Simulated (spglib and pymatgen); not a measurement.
Simulated powder pattern, Fe Kα, λ = 1.93735 Å (kinematic, ideal powder, no thermal factors, no anomalous dispersion; the 14 strongest lines at most, above 1 %, up to 2θ = 90°):

```csv
2θ (°),I/Imax (%)
13.41,22
34.48,90
35.28,89
35.81,100
35.84,81
39.80,59
41.38,45
41.96,42
57.47,21
58.65,23
59.77,18
59.89,19
60.03,22
60.90,19
```

Task: Pick the candidate that matches the pattern.
(A) Lu6AgTe2, Pnma (No. 62), a = 21.1638 Å, b = 4.0045 Å, c = 11.2778 Å, α = β = γ = 90.00°
(B) Pr2Te4O11, C2/c (No. 15), a = 12.7113 Å, b = 5.2676 Å, c = 16.4229 Å, α = γ = 90.00°, β = 105.57°
(C) LuAgTe2, P3m1 (No. 156), a = b = 4.3875 Å, c = 7.3979 Å, α = β = 90.00°, γ = 120.00°
(D) Lu2Te5O13, P-1 (No. 2), a = 6.8094 Å, b = 8.6114 Å, c = 10.4915 Å, α = 88.09°, β = 86.58°, γ = 74.52°

Result: D, Lu2Te5O13, P-1 (No. 2), a = 6.8094 Å, b = 8.6114 Å, c = 10.4915 Å, α = 88.09°, β = 86.58°, γ = 74.52°

Other candidates: Pr2Te4O11, DFT-relaxed, Materials Project mp-2980; Lu6AgTe2, DFT-relaxed, Materials Project mp-569414; LuAgTe2, DFT-relaxed, Materials Project mp-1206851.

The structure is the DFT-relaxed one (GGA, GGA+U or r2SCAN) of Materials Project entry mp-557829. By spglib and pymatgen, symprec 0.01 Å.
